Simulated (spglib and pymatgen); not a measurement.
# Rb2Bi4Se7 structure problem

Space group P2₁/m (No. 11); a = 13.1759 Å, b = 4.2350 Å, c = 15.2137 Å, α = 90.00°, β = 93.09°, γ = 90.00°

```tsv
atom	site	symmetry	x	y	z
Rb	2e	m	0.5629	0.2500	0.1857
Rb	2e	m	0.1752	0.2500	0.6242
Bi	2e	m	0.1642	0.7500	0.2794
Bi	2e	m	0.3924	0.2500	0.4303
Bi	2e	m	0.2695	0.2500	0.0488
Bi	2e	m	0.9407	0.2500	0.1243
Se	2e	m	0.4057	0.7500	0.0368
Se	2e	m	0.0062	0.2500	0.3022
Se	2e	m	0.3070	0.2500	0.2414
Se	2e	m	0.2114	0.2500	0.8562
Se	2e	m	0.0937	0.7500	0.0845
Se	2e	m	0.2411	0.7500	0.4587
Se	2e	m	0.4578	0.2500	0.6124
```

Question: Which reflections appear in the electron diffraction pattern down [210]?

Answer: one of each Friedel pair, out to 0.66 1/Å (kinematic intensities, thin crystal, no double diffraction; above 0.5 % of the strongest):

```json
[
 {"hkl": "001", "g (1/Å)": "0.066", "d (Å)": "15.192", "I (%)": "2.4"},
 {"hkl": "004", "g (1/Å)": "0.263", "d (Å)": "3.798", "I (%)": "2.8"},
 {"hkl": "006", "g (1/Å)": "0.395", "d (Å)": "2.532", "I (%)": "9.5"},
 {"hkl": "007", "g (1/Å)": "0.461", "d (Å)": "2.170", "I (%)": "7.3"},
 {"hkl": "1 -2 -1", "g (1/Å)": "0.482", "d (Å)": "2.073", "I (%)": "7.8"},
 {"hkl": "1 -2 -2", "g (1/Å)": "0.495", "d (Å)": "2.020", "I (%)": "5.3"},
 {"hkl": "1 -2 2", "g (1/Å)": "0.497", "d (Å)": "2.011", "I (%)": "1.2"},
 {"hkl": "1 -2 4", "g (1/Å)": "0.548", "d (Å)": "1.825", "I (%)": "8.2"},
 {"hkl": "1 -2 -5", "g (1/Å)": "0.578", "d (Å)": "1.729", "I (%)": "2.2"},
 {"hkl": "1 -2 5", "g (1/Å)": "0.583", "d (Å)": "1.715", "I (%)": "100"},
 {"hkl": "009", "g (1/Å)": "0.592", "d (Å)": "1.688", "I (%)": "3.6"},
 {"hkl": "0 0 10", "g (1/Å)": "0.658", "d (Å)": "1.519", "I (%)": "1.6"},
 {"hkl": "1 -2 -7", "g (1/Å)": "0.661", "d (Å)": "1.512", "I (%)": "5.5"}
]
```

The structure is the DFT-relaxed one (GGA, GGA+U or r2SCAN) of Materials Project entry mp-1219787. Analysis: spglib and pymatgen, 0.01 Å.
